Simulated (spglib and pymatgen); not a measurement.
Space group R-3m, hexagonal axes (No. 166); a = b = 4.025 Å, c = 31.406 Å, α = β = 90.00°, γ = 120.00°

```tsv
atom	site	symmetry	x	y	z
Pr	6c	3m	0.0000	0.0000	0.3816
Zn	6c	3m	0.0000	0.0000	0.1960
P	6c	3m	0.0000	0.0000	0.1147
O	6c	3m	0.0000	0.0000	0.3050
```

**Question.** Generate every atomic position in the conventional cell.

**Answer.** 24 atoms, in fractional coordinates:

```tsv
atom	x	y	z
Pr	0.0000	0.0000	0.3816
Pr	0.0000	0.0000	0.6184
Pr	0.3333	0.6667	0.0483
Pr	0.3333	0.6667	0.2851
Pr	0.6667	0.3333	0.7149
Pr	0.6667	0.3333	0.9517
Zn	0.0000	0.0000	0.1960
Zn	0.0000	0.0000	0.8040
Zn	0.3333	0.6667	0.4707
Zn	0.3333	0.6667	0.8627
Zn	0.6667	0.3333	0.1373
Zn	0.6667	0.3333	0.5293
P	0.0000	0.0000	0.1147
P	0.0000	0.0000	0.8853
P	0.3333	0.6667	0.5520
P	0.3333	0.6667	0.7814
P	0.6667	0.3333	0.2186
P	0.6667	0.3333	0.4480
O	0.0000	0.0000	0.3050
O	0.0000	0.0000	0.6950
O	0.3333	0.6667	0.3617
O	0.3333	0.6667	0.9717
O	0.6667	0.3333	0.0283
O	0.6667	0.3333	0.6383
```

Structure: Materials Project mp-13206, relaxed with DFT. By spglib and pymatgen, symprec 0.01 Å.
